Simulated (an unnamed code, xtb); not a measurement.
System: AlCl$_{2}$, charge 1, multiplicity 1. It need not be the lowest isomer of its formula. 
Coordinates optimised at B3LYP-D3(BJ)/def2-TZVP (unnamed code):
```
Al
Cl 1 2.0033
Cl 1 2.0033 2 180.00
```
Charge +1, spin multiplicity 1.

Harmonic wavenumbers from GFN2-xTB (xtb, at its own minimum), cm⁻¹: 227, 227, 430, 820.

Give the harmonic wavenumbers at B3LYP-D3(BJ)/def2-TZVP (unnamed code, finite differences of forces, unscaled).

134, 134, 420, 794 cm⁻¹. Zero-point energy 2.1 kcal/mol.

From these and the geometry, give the ideal-gas thermochemistry at 298.15 K and 1 atm (rigid rotor, harmonic oscillator).

Point group D∞h, rotational symmetry number 2. Rotational constants 1.776, 1.776 GHz. S(trans) 39.65, S(rot) 16.83, S(vib) 6.89, S(elec, spin only) 0.00, S 63.4 cal/(mol K). H(298) - H(0) 3.15 kcal/mol; G - E(el) -13.6 kcal/mol.
